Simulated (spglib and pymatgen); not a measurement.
This cell was written in a non-standard basis with a shifted origin.

```xyz
28
Lattice="2.5326 0.1849 6.6656 4.1776 5.3666 -2.1505 2.0329 10.5300 6.5684" Properties=species:S:1:pos:R:3 pbc="T T T"
B      4.0605    11.6029     4.0706
B      4.9276    10.1972     3.4062
B      7.3213    13.2579    10.0449
B      6.1594    11.7403     7.8932
B      5.8186    11.6854     3.7986
B      1.9230     7.2068     4.4382
B      4.6567    10.1677     1.6470
B      5.8774    10.8522     9.4042
B      2.0086     5.4338     4.4548
B      7.0503    13.2282     8.2855
B      3.7399     6.4559     9.7717
B      5.7918    12.6252     9.3875
Br     6.2388     6.5403     5.8945
H      6.8933    14.2401     7.6478
H      5.0847     9.1856     4.0440
H      4.5984     9.1338     1.0284
H      3.5782    11.5901     5.1762
H      2.9028     7.8840     4.2781
H      3.0492     4.8512     4.3066
H      4.8976    10.1750     9.5642
H      2.4205     6.3649     6.8627
H      4.2222     6.4689     8.6662
H      7.3795    14.2919    10.6634
H      5.3799    11.6941     6.9797
H      2.7183     2.6777     2.9673
Rb     4.1500     3.8569     6.9698
Rb     4.9725     6.4478     2.5617
Rb     3.9002     9.0295     6.9212
```

Question: Reduce this cell to its standard setting and name the space group.

Answer: Trigonal, point group -3m, Pearson symbol hR28; the primitive cell holds 28 atoms. Sites, in one of the equivalent choices of origin:

Space group R-3m, hexagonal axes (No. 166); a = b = 10.3576 Å, c = 11.6645 Å, α = β = 90.00°, γ = 120.00°

```csv
atom,site,symmetry,x,y,z
Rb,9e,.2/m,0.0000,0.5000,0.0000
B,18h,.m,0.0927,0.1853,0.0273
B,18h,.m,0.1143,0.0571,0.1153
H,18h,.m,0.1586,0.3171,0.0477
H,18h,.m,0.1954,0.0977,0.1972
Br,3b,-3m,0.0000,0.0000,0.5000
```

The structure is the DFT-relaxed one (GGA, GGA+U or r2SCAN) of Materials Project entry mp-24796. (spglib and pymatgen; tolerance 0.01 Å.)
